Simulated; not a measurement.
Migration barriers of vacancies in oxides: PBE bands (plane waves to 420 eV, PAW, climbing-image NEB) beside HSE06 bands with ends and path relaxed at that level (at Γ only where PBE at Γ is within 0.06 eV of the mesh). Forward barriers of single hops from the lowest site run, static nuclei, no finite-size correction. The rows are a random draw from the bands that converged and passed our checks of state and shape. Saddle orders were checked for a part of the study's bands only and are not shown. Vacancies start on their lattice site; split forms were not set up. Charge states are imposed. Spin-orbit coupling is left out.

```json
[
 {"Defect": "O vacancy in corundum, charge +2", "Route": "a nearby O jumps into the vacancy", "Hop (Å), direction in the unit cell": "2.32 along (-0.56, -0.28, 0.00)", "End over start, densest mesh run (eV)": "0.00", "Cell and PBE mesh": "270 sites, Γ", "HSE06, relaxed k-points": "same mesh", "PBE (eV)": "0.90"},
 {"Defect": "O vacancy in alpha quartz, charge +2", "Route": "a nearby O jumps into the vacancy (strongly reconstructed ends)", "Hop (Å), direction in the unit cell": "3.04 along (-0.66, -0.21, 0.13)", "End over start, densest mesh run (eV)": "0.00", "Cell and PBE mesh": "243 sites, Γ", "HSE06, relaxed k-points": "same mesh", "PBE (eV)": "2.93"},
 {"Defect": "O vacancy in tetragonal SrTiO3, charge +2", "Route": "a nearby O jumps into the vacancy", "Hop (Å), direction in the unit cell": "2.52 along (0.45, -0.03, 0.00)", "End over start, densest mesh run (eV)": "0.00", "Cell and PBE mesh": "160 sites, one k-point at (0.250, 0.250, 0.250)", "HSE06, relaxed k-points": "Γ", "PBE (eV)": "0.43"},
 {"Defect": "O vacancy in monoclinic HfO2, charge +2", "Route": "a nearby O jumps into the vacancy", "Hop (Å), direction in the unit cell": "1.91 along (-0.36, -0.08, -0.13)", "End over start, densest mesh run (eV)": "0.62", "Cell and PBE mesh": "96 sites, 2×2×2 shifted", "HSE06, relaxed k-points": "same mesh", "PBE (eV)": "0.70"},
 {"Defect": "Ga vacancy in beta Ga2O3, charge -3", "Route": "a nearby Ga jumps into the vacancy", "Hop (Å), direction in the unit cell": "2.91 along (0.00, 0.94, 0.00)", "End over start, densest mesh run (eV)": "0.00", "Cell and PBE mesh": "120 sites, 2×2×2 shifted", "HSE06, relaxed k-points": "Γ", "PBE (eV)": "1.43"},
 {"Defect": "O vacancy in corundum, charge +2", "Route": "a nearby O jumps into the vacancy", "Hop (Å), direction in the unit cell": "2.52 along (-0.26, -0.33, 0.16)", "End over start, densest mesh run (eV)": "0.00", "Cell and PBE mesh": "270 sites, Γ", "HSE06, relaxed k-points": "same mesh", "PBE (eV)": "1.69"},
 {"Defect": "O vacancy in rock-salt MgO, charge +2", "Route": "a nearby O jumps into the vacancy", "Hop (Å), direction in the unit cell": "2.86 along (0.48, 0.00, 0.48)", "End over start, densest mesh run (eV)": "0.00", "Cell and PBE mesh": "64 sites, 2×2×2 shifted", "HSE06, relaxed k-points": "same mesh", "PBE (eV)": "2.12"}
]
```

What does HSE06, relaxed give for each row, and how does it differ from PBE over these rows?

In the order of the rows: 0.86, 3.27, 0.38, 0.68, 1.43, 1.55, 2.10 eV. Against PBE it lies higher in 1 of 7 rows and lower in 1 (differences over 0.07 eV). The mean difference is +0.01 eV (median -0.02) and the mean size 0.09 eV; the largest, +0.34 eV, is in row 2.
